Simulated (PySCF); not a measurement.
Gas-phase reaction: H3SiNH2 + 2 H3SiSiCl3 = trisilylamine + 2 SiHCl3

Computed with PySCF and rigid-rotor harmonic-oscillator thermochemistry at 1 bar. † marks an energy on the PBE0/def2-TZVP geometry and frequencies; other levels use their own. MP2 freezes the core. 6-31G* has spherical d functions here. All species are closed-shell singlets. B3LYP is the form with VWN-RPA correlation. H3SiNH2, H3SiSiCl3: computed as isolated molecules; such fragments, hydroxides, amides, oligomers or adducts are transient or little studied in the gas. MP2 isn't extrapolated to the basis-set limit; its ΔH°(298 K) is -127.9 kJ in def2-SVP and -130.3 kJ in def2-TZVPP. The harmonic model lacks anharmonicity and excited electronic states, which grow with temperature; levels with a mode under 35 cm⁻¹ are left out. Internal rotation in H3SiNH2, H3SiSiCl3, trisilylamine is treated as a harmonic vibration of one conformer, which makes the entropy rough.

ΔH° and ΔS° at 298 K: B3LYP/6-31G* -90 kJ, -14 J/K; B3LYP/def2-TZVP† -108 kJ, -22 J/K; BLYP/def2-TZVP† -95 kJ, -22 J/K; M06-2X/def2-TZVP† -132 kJ, -22 J/K; MP2/def2-SVP† -128 kJ, -22 J/K; MP2/def2-TZVPP† -130 kJ, -22 J/K.

Q: With the heat capacities included, give log10 K (1 bar) at 600, 800, 1000, 1200, 2500 K from B3LYP/6-31G*, B3LYP/def2-TZVP†, BLYP/def2-TZVP†, M06-2X/def2-TZVP†, MP2/def2-SVP†, MP2/def2-TZVPP†.

A: 
| T (K) | B3LYP/6-31G* | B3LYP/def2-TZVP† | BLYP/def2-TZVP† | M06-2X/def2-TZVP† | MP2/def2-SVP† | MP2/def2-TZVPP† |
|---|---|---|---|---|---|---|
| 600 | 6.9 | 8.1 | 7.0 | 10.2 | 9.8 | 10.0 |
| 800 | 4.9 | 5.6 | 4.8 | 7.2 | 6.9 | 7.1 |
| 1000 | 3.6 | 4.2 | 3.5 | 5.4 | 5.2 | 5.3 |
| 1200 | 2.8 | 3.2 | 2.7 | 4.3 | 4.1 | 4.2 |
| 2500 | 0.8 | 0.7 | 0.5 | 1.2 | 1.1 | 1.2 |
